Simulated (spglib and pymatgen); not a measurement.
Sr(YbSe₂)₂: a form to analyse

The cell below is in an arbitrary setting: basis, origin, orientation and order of atoms are not standard.

```yaml
crystal:
  lattice:
    - [0.00000, 0.00000, -15.09279]
    - [11.06996, 4.68606, 0.00000]
    - [11.06996, 0.00000, -15.09279]
  atoms:
    - { symbol: Se, position: [0.27482, 0.11277, 0.63441] }
    - { symbol: Se, position: [0.80086, 0.61277, 0.68846] }
    - { symbol: Se, position: [0.09353, 0.61277, 0.69729] }
    - { symbol: Se, position: [0.99670, 0.61277, 0.41253] }
    - { symbol: Se, position: [0.94117, 0.11277, 0.34965] }
    - { symbol: Se, position: [0.81384, 0.61277, 0.91253] }
    - { symbol: Se, position: [0.63423, 0.11277, 0.97789] }
    - { symbol: Se, position: [0.09196, 0.11277, 0.13441] }
    - { symbol: Se, position: [0.14749, 0.61277, 0.19729] }
    - { symbol: Se, position: [0.63084, 0.11277, 0.35848] }
    - { symbol: Se, position: [0.04307, 0.61277, 0.06905] }
    - { symbol: Se, position: [0.45782, 0.61277, 0.18846] }
    - { symbol: Se, position: [0.99513, 0.11277, 0.84965] }
    - { symbol: Se, position: [0.45443, 0.61277, 0.56905] }
    - { symbol: Se, position: [0.04559, 0.11277, 0.47789] }
    - { symbol: Se, position: [0.28780, 0.11277, 0.85848] }
    - { symbol: Sr, position: [0.38937, 0.11277, 0.24705] }
    - { symbol: Sr, position: [0.69929, 0.61277, 0.29989] }
    - { symbol: Sr, position: [0.33653, 0.61277, 0.79989] }
    - { symbol: Sr, position: [0.75213, 0.11277, 0.74705] }
    - { symbol: Yb, position: [0.95789, 0.61277, 0.96358] }
    - { symbol: Yb, position: [0.59413, 0.11277, 0.62029] }
    - { symbol: Yb, position: [0.28777, 0.61277, 0.42665] }
    - { symbol: Yb, position: [0.33811, 0.11277, 0.08336] }
    - { symbol: Yb, position: [0.13077, 0.11277, 0.58336] }
    - { symbol: Yb, position: [0.80089, 0.11277, 0.12029] }
    - { symbol: Yb, position: [0.49453, 0.61277, 0.92665] }
    - { symbol: Yb, position: [0.75055, 0.61277, 0.46358] }
```

Q: What is the symmetry of this crystal? Give space group, standard cell and sites.

A: Orthorhombic, point group mmm, Pearson symbol oP28; the primitive cell holds 28 atoms. Sites, in one of the equivalent choices of origin:

Space group Pnma (No. 62); a = 11.0700 Å, b = 4.6861 Å, c = 15.0928 Å, α = β = γ = 90.00°

```
atom  site  symmetry       x       y       z
----  ----  --------  ------  ------  ------
Sr      4c       .m.  0.2764  0.2500  0.1814
Yb      4c       .m.  0.4401  0.2500  0.3963
Yb      4c       .m.  0.0968  0.7500  0.3966
Se      4c       .m.  0.1650  0.2500  0.8285
Se      4c       .m.  0.1738  0.2500  0.5270
Se      4c       .m.  0.0456  0.2500  0.2943
Se      4c       .m.  0.1109  0.7500  0.0914
```

Structure: Materials Project mp-1192962, relaxed with DFT. By spglib and pymatgen, symprec 0.01 Å.
